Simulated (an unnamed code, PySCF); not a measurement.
Molecule: C₂H₂, charge 0, multiplicity 1. 
Geometry from a B3LYP-D3(BJ)/def2-TZVP (unnamed code) optimisation:
```xyz
4

C     -0.4393     0.0812     0.1600
C      0.7558    -0.1397    -0.2753
H     -0.6164     0.8301     0.9282
H     -1.2827    -0.4790    -0.2365
```

Property: vertical electron affinity (to the doublet state of charge -1; a negative value means that the extra electron is unbound and the number depends on the basis; each state is the SCF solution reached for its spin; for the singlet the Hartree-Fock reference is unstable and T1 is 0.017), in eV. Valence correlation only, unless marked. Open shells are spin-unrestricted. Spin-orbit coupling is left out. No relativistic terms. Anions need diffuse functions: def2-D sets add few. CBS(X,Y): correlation extrapolated as X^-3; Hartree-Fock from the larger set.

```
level                                 program  vertical electron affinity (eV)
------------------------------------  -------  -------------------------------
BHLYP/def2-TZVPD                      unnamed                             0.32
M06-2X/def2-TZVPD                       PySCF                             0.34
wB97M-V/def2-TZVPD                    unnamed                             0.25
wB97X-V/def2-TZVPD                    unnamed                                ?
SCS-MP2/def2-SVPD                     unnamed                             0.00
CCSD/def2-QZVPPD                      unnamed                             0.26
CCSD(T)/CBS(def2-TZVPPD,def2-QZVPPD)  unnamed                                ?
```

Question: What belongs in the gaps?

Answer: 
- wB97X-V/def2-TZVPD, vertical electron affinity (eV): 0.31
- CCSD(T)/CBS(def2-TZVPPD,def2-QZVPPD), vertical electron affinity (eV): 0.33
